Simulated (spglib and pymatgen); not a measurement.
# Sr$_{3}$RuN$_{3}$ in P6₃/m

Space group P6₃/m (No. 176); a = 7.7799 Å, b = 7.7799 Å, c = 5.2968 Å, α = 90.00°, β = 90.00°, γ = 120.00°

| atom | site | symmetry | x | y | z |
|---|---|---|---|---|---|
| Sr | 6h | m.. | 0.3570 | 0.2645 | 0.2500 |
| Ru | 2c | -6.. | 0.3333 | 0.6667 | 0.2500 |
| N | 6h | m.. | 0.1085 | 0.4177 | 0.2500 |

The cell is strained by +2 % along [001]; perpendicular directions and fractional coordinates are kept.

Question: Give the symmetry of the changed crystal and its independent sites.

Answer: Hexagonal, point group 6/m (order 12, from 12), Pearson symbol hP14. (No energy is implied.) Sites in one of the equivalent settings:

Space group P6₃/m (No. 176); a = b = 7.780 Å, c = 5.403 Å, α = β = 90.00°, γ = 120.00°

```
atom  site  symmetry       x       y       z
----  ----  --------  ------  ------  ------
Sr      6h       m..  0.3570  0.2645  0.2500
Ru      2c      -6..  0.3333  0.6667  0.2500
N       6h       m..  0.1085  0.4177  0.2500
```

The structure is the DFT-relaxed one (GGA, GGA+U or r2SCAN) of Materials Project entry mp-1029750. Worked out with spglib and pymatgen to 0.01 Å.
